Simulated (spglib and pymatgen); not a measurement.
Cu$_{3}$P in P-3m1

Space group P-3m1 (No. 164); a = b = 4.022 Å, c = 7.105 Å, α = β = 90.00°, γ = 120.00°

```json
[
 {"atom": "Cu", "site": "2d", "symmetry": "3m.", "x": "0.6667", "y": "0.3333", "z": "0.4151"},
 {"atom": "Cu", "site": "2d", "symmetry": "3m.", "x": "0.6667", "y": "0.3333", "z": "0.0647"},
 {"atom": "Cu", "site": "2c", "symmetry": "3m.", "x": "0.0000", "y": "0.0000", "z": "0.2223"},
 {"atom": "P", "site": "2d", "symmetry": "3m.", "x": "0.3333", "y": "0.6667", "z": "0.2603"}
]
```

Problem. Expand the sites to the full conventional cell.

Solution. 8 atoms, in fractional coordinates:

```tsv
atom	x	y	z
Cu	0.3333	0.6667	0.5849
Cu	0.6667	0.3333	0.4151
Cu	0.3333	0.6667	0.9353
Cu	0.6667	0.3333	0.0647
Cu	0.0000	0.0000	0.2223
Cu	0.0000	0.0000	0.7777
P	0.3333	0.6667	0.2603
P	0.6667	0.3333	0.7397
```

Coordinates from mp-7540 of the Materials Project (computed, not measured). Worked out with spglib and pymatgen to 0.01 Å.
